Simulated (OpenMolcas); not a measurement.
System: [VI3], a model complex in vacuum: trigonal planar, V–I 2.61 Å; shape imposed, not necessarily the one it adopts.

```xyz
4

V      0.0000     0.0000     0.0000
I      2.6130     0.0000     0.0000
I     -1.3065     2.2629     0.0000
I     -1.3065    -2.2629     0.0000
```

Total charge 0.

Problem. Write the OpenMolcas input for a CASSCF on the 3d orbitals of V, averaged over all states of the highest spin that this space holds, in ANO-RCC-VDZP on V and ANO-RCC-VDZ on I with RICD, no symmetry, and integrals for a later spin-orbit step. Starting orbitals come from a file.

Solution. V3+ has 2 active electrons in 5 orbitals; the highest spin is the triplet, with 10 states.

```
&GATEWAY
Coord
4
Angstrom
V      0.000000     0.000000     0.000000
I      2.613000     0.000000     0.000000
I     -1.306500     2.262920     0.000000
I     -1.306500    -2.262920     0.000000
Basis = V.ANO-RCC-VDZP, I.ANO-RCC-VDZ
Group = NoSym
NoMove
RICD
AMFI
AngMom = 0.0 0.0 0.0
&SEWARD
* start.h5: active orbitals start as V1 3d, inactive ones as the lowest guess orbitals orthogonal to them
&RASSCF
FileOrb = start.h5
Spin = 3
NActEl = 2 0 0
Inactive = 90
RAS2 = 5
CIRoot = 10 10 1
Iter = 200 100
OrbListing = nothing
PrWf = 0.1
```

This input converged in 17 iterations.
